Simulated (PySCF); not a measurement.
Members of the series Al-XY, Y = fluoro; each row names its spin state. Isolated molecules, 0 K electronic values unless said otherwise. One relaxed conformer stands for each flexible species; it need not be the lowest. Strings in code marks are SMILES.

Quantity: adiabatic spin-state energy, in kcal/mol. Levels without diffuse functions put anions too high.

Case: `N#[C][Al-][F]`: multiplicity 3 minus multiplicity 1. The other species in the difference include `[C](#N)[Al-][F]` (charge -1, multiplicity 1). Geometry of `N#[C][Al-][F]` (charge -1, multiplicity 3, Å):

```xyz
4

N     -2.0528    -0.1399     0.2616
C     -0.9386     0.0968     0.0182
Al     0.9054     0.5692    -0.4334
F      2.0861    -0.5260     0.1189
```

Give the adiabatic spin-state energy at the level PBE/6-31G* // PBE0-D3(BJ)/def2-TZVPD (PySCF).

32.1 kcal/mol.
